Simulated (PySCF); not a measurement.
Gas-phase reaction: 2 ethylsilane + 2 SiH + 3 CH2F2 = 3 CF2 + 4 CH3SiH3

Energies from PySCF (xtb for GFN2), thermal terms from the rigid-rotor harmonic-oscillator model, ideal gas at 1 bar. † marks an energy on the PBE0/def2-TZVP geometry and frequencies; other levels use their own. MP2 and CCSD(T) freeze the core. 6-31G* has spherical d functions here. Open shells (unrestricted): SiH (multiplicity 2); the rest are closed-shell singlets. GFN2 has no spin-polarisation term. Spin-orbit splitting is ignored; it lowers the true energy and changes the entropy of SiH. MP2 isn't extrapolated to the basis-set limit. CCSD(T) isn't extrapolated to the basis-set limit. Warning, large T1 diagnostic: SiH (CCSD(T)/def2-TZVPP†).

```
level                ΔH°(298 K), kJ
-------------------  --------------
CCSD(T)/def2-TZVPP†             [?]
GFN2-xTB                        236
HF/6-31G*                        53
HF/def2-TZVP†                    31
MP2/def2-TZVPP†                 [?]
PBE/def2-SVP                    [?]
LDA/def2-TZVP†                  [?]
ωB97X-V/def2-TZVP†              -37
```

### Question
Complete the blanks.

### Answer

- CCSD(T)/def2-TZVPP†, ΔH°(298 K), kJ: -8
- MP2/def2-TZVPP†, ΔH°(298 K), kJ: 11
- PBE/def2-SVP, ΔH°(298 K), kJ: 10
- LDA/def2-TZVP†, ΔH°(298 K), kJ: 19
